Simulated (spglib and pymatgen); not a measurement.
Total pair distribution g(r) of the ideal crystal, all pairs weighted alike, broadened by a Gaussian of σ = 0.08 Å:

(r (Å), g(r)): (2.1, 0.00); (2.2, 0.01); (2.3, 0.30); (2.4, 2.21); (2.5, 3.56); (2.6, 1.30); (2.7, 0.30); (2.8, 2.10); (2.9, 5.38); (3.0, 3.70); (3.1, 1.03); (3.2, 0.14); (3.3, 0.01); (3.4, 0.00); (3.5, 0.00); (3.6, 0.00); (3.7, 0.00); (3.8, 0.00); (3.9, 0.00); (4.0, 0.00); (4.1, 0.13); (4.2, 1.09); (4.3, 2.34); (4.4, 1.65); (4.5, 2.22); (4.6, 2.60); (4.7, 0.82); (4.8, 0.41); (4.9, 1.85); (5.0, 2.43); (5.1, 0.86); (5.2, 0.09); (5.3, 0.01); (5.4, 0.23); (5.5, 1.12); (5.6, 1.51); (5.7, 1.53); (5.8, 1.74); (5.9, 0.84); (6.0, 0.14)

Question: Which structure gives this pair distribution?
(A) VCrP2, Pmc2₁ (No. 26), a = 3.1409 Å, b = 6.0918 Å, c = 5.4168 Å, α = β = γ = 90.00°
(B) NbCrF6, I4/mmm (No. 139), a = b = 5.7671 Å, c = 8.7042 Å, α = β = γ = 90.00°
(C) NbVF6, R-3, hexagonal axes (No. 148), a = b = 5.2272 Å, c = 14.3607 Å, α = β = 90.00°, γ = 120.00°
(D) NbVCr, Imma (No. 74), a = 4.9248 Å, b = 5.0405 Å, c = 7.0148 Å, α = β = γ = 90.00°

Answer: D, NbVCr, Imma (No. 74), a = 4.9248 Å, b = 5.0405 Å, c = 7.0148 Å, α = β = γ = 90.00°

Other candidates: NbVF6, DFT-relaxed, Materials Project mp-557023; NbCrF6, DFT-relaxed, Materials Project mp-28907; VCrP2, DFT-relaxed, Materials Project mp-1216354.

Structure: Materials Project mp-1220374, relaxed with DFT. (spglib and pymatgen; tolerance 0.01 Å.)
